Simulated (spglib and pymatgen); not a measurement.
```cif
data_Co4Ge4Yb2
_chemical_formula_sum 'Yb2 Co4 Ge4'
_space_group_name_H-M_alt 'I4/mmm'
_space_group_IT_number 139
_space_group_name_Hall '-I 4 2'
_cell_length_a 3.95212
_cell_length_b 3.95212
_cell_length_c 10.26393
_cell_angle_alpha 90.000
_cell_angle_beta 90.000
_cell_angle_gamma 90.000
loop_
_atom_site_label
_atom_site_type_symbol
_atom_site_symmetry_multiplicity
_atom_site_Wyckoff_symbol
_atom_site_fract_x
_atom_site_fract_y
_atom_site_fract_z
_atom_site_occupancy
Yb1 Yb 2 a 0.00000 0.00000 0.00000 1
Co1 Co 4 d 0.00000 0.50000 0.25000 1
Ge1 Ge 4 e 0.00000 0.00000 0.37062 1
```

Question: Describe the stacking of atomic layers parallel to (001) and the surface mesh of an ideal cut.

Answer: Surface mesh 3.952 Å × 3.952 Å, angle 90.0°, area 15.62 Å². The stacking repeats (up to a lateral shift) every 5.132 Å. Layers (atoms within 0.1 Å grouped), per mesh:

| layer | height (Å) | atoms | gap to next (Å) |
|---|---|---|---|
| 1 | 0.00 | Ge | 1.24 |
| 2 | 1.24 | Co2 | 1.24 |
| 3 | 2.48 | Ge | 1.33 |
| 4 | 3.80 | Yb | 1.33 |

The structure is the DFT-relaxed one (GGA, GGA+U or r2SCAN) of Materials Project entry mp-568902. (spglib and pymatgen; tolerance 0.01 Å.)
